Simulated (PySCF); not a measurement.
Gas-phase reaction: 3 TeF₆ + H₂Te ⇌ 4 TeF₄ + 2 HF

Computed with PySCF (xtb for GFN2) and rigid-rotor harmonic-oscillator thermochemistry at 1 bar. † marks an energy on the PBE0/def2-TZVP geometry and frequencies; other levels use their own. MP2 freezes the core. All species are closed-shell singlets. B3LYP is the form with VWN-RPA correlation. Te: scalar-relativistic def2 core potential, no spin-orbit coupling. MP2 isn't extrapolated to the basis-set limit. Warning, point group unlike the PBE0 one: TeF₄ (GFN2-xTB).

| level | ΔH°(298 K), kJ |
|---|---|
| B3LYP/def2-TZVP† | ___ |
| GFN2-xTB | ___ |
| M06-2X/def2-TZVP† | ___ |
| MP2/def2-SVP† | -237 |
| PBE/def2-TZVP† | -364 |
| PBE0/def2-QZVP† | ___ |
| PBE0/def2-SVP† | -333 |
| PBE0/def2-TZVP | -281 |
| ωB97M-V/def2-TZVP† | -268 |

Some entries are withheld; supply them.


- B3LYP/def2-TZVP†, ΔH°(298 K), kJ: -380
- GFN2-xTB, ΔH°(298 K), kJ: -262
- M06-2X/def2-TZVP†, ΔH°(298 K), kJ: -208
- PBE0/def2-QZVP†, ΔH°(298 K), kJ: -295
